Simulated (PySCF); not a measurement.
Gas-phase reaction: GaH₃.NH₃ + N₂ → GaH₃ + 3 NH

Computed with PySCF (xtb for GFN2) and rigid-rotor harmonic-oscillator thermochemistry at 1 bar. † marks an energy on the PBE0/def2-TZVP geometry and frequencies; other levels use their own. CCSD(T) freezes the core. Open shells (unrestricted): NH (multiplicity 3); the rest are closed-shell singlets. GFN2 has no spin-polarisation term. B3LYP is the form with VWN-RPA correlation. Ga: all electrons, no relativistic terms. Adducts (GaH₃.NH₃) have no counterpoise correction, and HF, PBE, BLYP, B3LYP and PBE0 lack dispersion. GaH₃.NH₃, GaH₃: computed as isolated molecules; such fragments, hydroxides, amides, oligomers or adducts are transient or little studied in the gas. CCSD(T) isn't extrapolated to the basis-set limit.

```
level               ΔH°(298 K), kJ
------------------  --------------
B3LYP/def2-TZVP†        (withheld)
CCSD(T)/def2-SVP†             1156
GFN2-xTB                (withheld)
HF/def2-TZVP†                  714
M06-2X/def2-TZVP†             1202
PBE0/def2-TZVP          (withheld)
r2SCAN/def2-TZVP†       (withheld)
LDA/def2-TZVP†                1412
ωB97X-V/def2-TZVP†            1199
```

### Question
Some entries are withheld; supply them.

### Answer

- B3LYP/def2-TZVP†, ΔH°(298 K), kJ: 1152
- GFN2-xTB, ΔH°(298 K), kJ: 1617
- PBE0/def2-TZVP, ΔH°(298 K), kJ: 1158
- r2SCAN/def2-TZVP†, ΔH°(298 K), kJ: 1151
